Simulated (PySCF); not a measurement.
Series: H2E=E'H2. All species are isolated molecules in the gas phase. One relaxed conformer stands for each flexible species; it need not be the lowest. Strings in code marks are SMILES.

The LUMO from two functionals at the same geometries (CAM-B3LYP-D3(BJ)/def2-TZVP), both in PySCF: PBE-D3(BJ)/def2-TZVP and CAM-B3LYP-D3(BJ)/def2-TZVP. 

```tsv
species	PBE-D3(BJ)/def2-TZVP (eV)
`C=[SiH2]`	-2.05
`[GeH2]=[CH2]`	-2.03
`[SiH2]=[SiH2]`	-2.55
`C=[NH2+]`	-9.76
`[CH2]=[SnH2]`	-2.30
```

What does CAM-B3LYP-D3(BJ)/def2-TZVP give for each?


- `C=[SiH2]`: -0.14
- `[GeH2]=[CH2]`: -0.18
- `[SiH2]=[SiH2]`: -0.80
- `C=[NH2+]`: -7.23
- `[CH2]=[SnH2]`: -0.62
Over these rows, drawn at random from the members with no instability flagged (it was tested for open shells, ions and some series alone), PBE minus CAM-B3LYP-D3(BJ): mean -1.94 eV, from -2.53 eV to -1.67 eV.
